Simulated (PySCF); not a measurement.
C₂H₃O₂, charge +1, singlet, at a GFN2-xTB geometry, with bond 4-1 at 1.3 times its length; BLYP/6-311G** run with PySCF.

Input for PySCF:
```python
from pyscf import gto, scf, dft

mol = gto.Mole()
mol.atom = '''
    C    -0.04396386    0.69544035    0.00935354
    C    -0.06464198   -0.82995851   -0.02787455
    O     0.95492356    1.40616129    0.09362745
    H    -1.31479354    1.35666003   -0.05984048
    O    -1.09460501   -1.41727701   -0.09392788
    H     0.92972043   -1.30803517    0.01232143
    H     1.86089146    0.99999905    0.14508080
'''
mol.basis = '6-311g**'
mol.charge = 1
mol.verbose = 4
mol.build()

mf = dft.RKS(mol)
mf.xc = 'blyp'
mf.diis = False
mf.damp = 0.3
mf.diis_start_cycle = 200
mf.max_cycle = 150
mf.kernel()
mf.analyze()
```

What the program printed (banner, timings and long lists left out):

```
PySCF version 2.14.0

[INPUT] verbose = 4
[INPUT] num. atoms = 7
[INPUT] num. electrons = 30
[INPUT] charge = 1
[INPUT] spin (= nelec alpha-beta = 2S) = 0
[INPUT] symmetry False subgroup None
[INPUT] Mole.unit = angstrom
[INPUT] Symbol           X                Y                Z      unit          X                Y                Z       unit  Magmom
[...]
nuclear repulsion = 108.845815812721
number of shells = 44
number of NR pGTOs = 148
number of NR cGTOs = 90
basis = 6-311g**
ecp = {}

******** <class 'pyscf.dft.rks.RKS'> ********
method = RKS
initial guess = minao
damping factor = 0.3
level_shift factor = 0
DIIS disabled
SCF conv_tol = 1e-09
SCF conv_tol_grad = None
SCF max_cycles = 150
direct_scf = True
direct_scf_tol = 1e-13
XC library pyscf.dft.libxc version 7.1.2
    S. Lehtola, C. Steigemann, M. J. T. Oliveira, and M. A. L. Marques,  SoftwareX 7, 1–5 (2018)
XC functionals = blyp
    A. D. Becke,  Phys. Rev. A 38, 3098 (1988)
    C. Lee, W. Yang, and R. G. Parr,  Phys. Rev. B 37, 785 (1988)
    B. Miehlich, A. Savin, H. Stoll, and H. Preuss,  Chem. Phys. Lett. 157, 200 (1989)
radial grids:
    Treutler-Ahlrichs [JCP 102, 346 (1995); DOI:10.1063/1.469408] (M4) radial grids

becke partition: Becke, JCP 88, 2547 (1988); DOI:10.1063/1.454033
pruning grids: <function nwchem_prune>
grids dens level: 3
symmetrized grids: False
atomic radii adjust function: <function treutler_atomic_radii_adjust>
small_rho_cutoff = 0
Set gradient conv threshold to 3.16228e-05
Initial guess from minao.
tot grids = 85824
init E= -228.879018998591
[...]
cycle= 1 E= -227.850473072872  delta_E= 1.03  |g|= 1.07  |ddm|= 2.11
[...]
cycle= 2 E= -225.850586041405  delta_E=    2  |g|= 2.69  |ddm|= 2.11
[...]
cycle= 3 E= -222.82168466551  delta_E= 3.03  |g|= 4.52  |ddm|= 3.55
[...]
cycle= 4 E= -206.757836102575  delta_E= 16.1  |g|= 7.21  |ddm|=  7.3
[...]
cycle= 5 E= -171.846861103238  delta_E= 34.9  |g|= 10.1  |ddm|= 13.7
[...]
cycle= 6 E= -172.719261409354  delta_E= -0.872  |g|= 10.8  |ddm|= 17.4
[...]
cycle= 7 E= -174.848341610179  delta_E= -2.13  |g|= 9.88  |ddm|= 16.4

WARN: HOMO -0.934989449985683 == LUMO -0.934494102191264

cycle= 8 E= -175.697666560455  delta_E= -0.849  |g|=   10  |ddm|=   14
[...]
cycle= 9 E= -170.937588116949  delta_E= 4.76  |g|= 10.2  |ddm|= 14.9
[...]
cycle= 10 E= -175.415147144506  delta_E= -4.48  |g|= 10.2  |ddm|= 16.7
[...]
cycle= 11 E= -174.881051390495  delta_E= 0.534  |g|= 9.81  |ddm|= 15.8
[...]
[...]
[...]
cycle= 132 E= -175.512457774805  delta_E= -1.62  |g|= 10.2  |ddm|= 15.7
[...]
cycle= 133 E= -171.594450475477  delta_E= 3.92  |g|= 10.2  |ddm|= 15.9
[...]
cycle= 134 E= -175.338748014366  delta_E= -3.74  |g|= 10.2  |ddm|= 14.1
[...]
cycle= 135 E= -173.89681358213  delta_E= 1.44  |g|= 9.78  |ddm|= 13.9
[...]
cycle= 136 E= -175.512461298843  delta_E= -1.62  |g|= 10.2  |ddm|= 15.7
[...]
cycle= 137 E= -171.594449330314  delta_E= 3.92  |g|= 10.2  |ddm|= 15.9
[...]
cycle= 138 E= -175.33875153369  delta_E= -3.74  |g|= 10.2  |ddm|= 14.1
[...]
cycle= 139 E= -173.896815166516  delta_E= 1.44  |g|= 9.78  |ddm|= 13.9
[...]
cycle= 140 E= -175.512464618944  delta_E= -1.62  |g|= 10.2  |ddm|= 15.7
[...]
cycle= 141 E= -171.594448237199  delta_E= 3.92  |g|= 10.2  |ddm|= 15.9
[...]
cycle= 142 E= -175.338754601855  delta_E= -3.74  |g|= 10.2  |ddm|= 14.1
[...]
cycle= 143 E= -173.896816822963  delta_E= 1.44  |g|= 9.78  |ddm|= 13.9
[...]
cycle= 144 E= -175.512467716609  delta_E= -1.62  |g|= 10.2  |ddm|= 15.7
[...]
cycle= 145 E= -171.594447206802  delta_E= 3.92  |g|= 10.2  |ddm|= 15.9
[...]
cycle= 146 E= -175.338757280608  delta_E= -3.74  |g|= 10.2  |ddm|= 14.1
[...]
cycle= 147 E= -173.896818489538  delta_E= 1.44  |g|= 9.78  |ddm|= 13.9
[...]
cycle= 148 E= -175.512470584142  delta_E= -1.62  |g|= 10.2  |ddm|= 15.7
[...]
cycle= 149 E= -171.594446245112  delta_E= 3.92  |g|= 10.2  |ddm|= 15.9
[...]
cycle= 150 E= -175.338759622541  delta_E= -3.74  |g|= 10.2  |ddm|= 14.1
SCF not converged.
SCF energy = -175.338759622541
**** SCF Summaries ****
Total Energy =                        -175.338759622541005
Nuclear Repulsion Energy =             108.845815812720588
One-electron Energy =                 -511.076253015259226
Two-electron Energy =                  226.891677579997634
Two-electron Coulomb Energy =          258.623906813161227
DFT Exchange-Correlation Energy =      -31.732229233163583
HOMO-LUMO gap [eV] =                     0.104081434578598
**** MO energy ****
[...]
 ** Mulliken pop on meta-lowdin orthogonal AOs  **
 ** Mulliken pop  **
 ** Mulliken atomic charges  **
charge of    0C =     -4.44199
charge of    1C =      3.84453
charge of    2O =     -4.93964
charge of    3H =      0.73008
charge of    4O =      5.99527
charge of    5H =      0.99325
charge of    6H =     -1.18151

WARN: System has nonzero charge 1; the dipole moment is origin-dependent.
Location of origin: [0. 0. 0.]

Dipole moment(X, Y, Z, Debye): -69.53910, -122.81413, -7.29789
```

The run did not converge; its last values are not results.
